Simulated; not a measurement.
Breaking a bond: NH, triplet.

Computed with: CASSCF(6,5)/cc-pVDZ.

The active space was taken from AVAS on the full valence shells. The lowest solution found at each distance is kept, so the active orbitals can change their character along the curve. Natural occupation numbers of the active orbitals:

```json
[
 {"R / Å": "0.82", "occupations": "2.00 1.99 1.00 1.00 0.01"},
 {"R / Å": "0.88", "occupations": "2.00 1.99 1.00 1.00 0.02"},
 {"R / Å": "0.93", "occupations": "2.00 1.98 1.00 1.00 0.02"},
 {"R / Å": "0.98", "occupations": "2.00 1.98 1.00 1.00 0.02"},
 {"R / Å": "1.01", "occupations": "2.00 1.98 1.00 1.00 0.03"},
 {"R / Å": "1.04", "occupations": "2.00 1.97 1.00 1.00 0.03"},
 {"R / Å": "1.08", "occupations": "2.00 1.97 1.00 1.00 0.03"},
 {"R / Å": "1.15", "occupations": "2.00 1.96 1.00 1.00 0.04"},
 {"R / Å": "1.20", "occupations": "2.00 1.95 1.00 1.00 0.05"},
 {"R / Å": "1.26", "occupations": "2.00 1.94 1.00 1.00 0.06"},
 {"R / Å": "1.41", "occupations": "2.00 1.90 1.00 1.00 0.11"},
 {"R / Å": "1.57", "occupations": "2.00 1.82 1.00 1.00 0.18"},
 {"R / Å": "1.72", "occupations": "2.00 1.73 1.00 1.00 0.27"},
 {"R / Å": "1.88", "occupations": "2.00 1.61 1.00 1.00 0.39"},
 {"R / Å": "2.10", "occupations": "2.00 1.45 1.00 1.00 0.55"},
 {"R / Å": "2.27", "occupations": "2.00 1.34 1.00 1.00 0.66"},
 {"R / Å": "2.55", "occupations": "2.00 1.22 1.00 1.00 0.78"},
 {"R / Å": "2.83", "occupations": "2.00 1.14 1.00 1.00 0.86"},
 {"R / Å": "3.15", "occupations": "2.00 1.08 1.00 1.00 0.92"},
 {"R / Å": "3.62", "occupations": "2.00 1.04 1.00 1.00 0.96"},
 {"R / Å": "4.10", "occupations": "2.00 1.02 1.00 1.00 0.98"}
]
```
